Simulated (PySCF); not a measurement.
Gas-phase reaction: 2 Ga2H6 + 2 GaCl2 + Cl2 = 6 GaH2Cl

Computed with PySCF and rigid-rotor harmonic-oscillator thermochemistry at 1 bar. † marks an energy on the PBE0/def2-TZVP geometry and frequencies; other levels use their own. MP2 freezes the core. 6-31G* has spherical d functions here. Open shells (unrestricted): GaCl2 (multiplicity 2); the rest are closed-shell singlets. B3LYP is the form with VWN-RPA correlation. Ga: all electrons, no relativistic terms. Ga2H6, GaCl2, GaH2Cl: computed as isolated molecules; such fragments, hydroxides, amides, oligomers or adducts are transient or little studied in the gas. MP2 isn't extrapolated to the basis-set limit.

PBE0/def2-SVP† gives ΔH°(298 K) = -447 kJ.

### Question
What do HF/6-31G*, MP2/def2-TZVPP†, B3LYP/def2-TZVP† give?

### Answer
HF/6-31G*: -540 kJ; MP2/def2-TZVPP†: -463 kJ; B3LYP/def2-TZVP†: -445 kJ. For scale, ΔH°(298 K) is -447 kJ at this level, -448 kJ at ωB97M-V/def2-TZVP†, and runs from -540 to -348 kJ over the 19 levels computed.
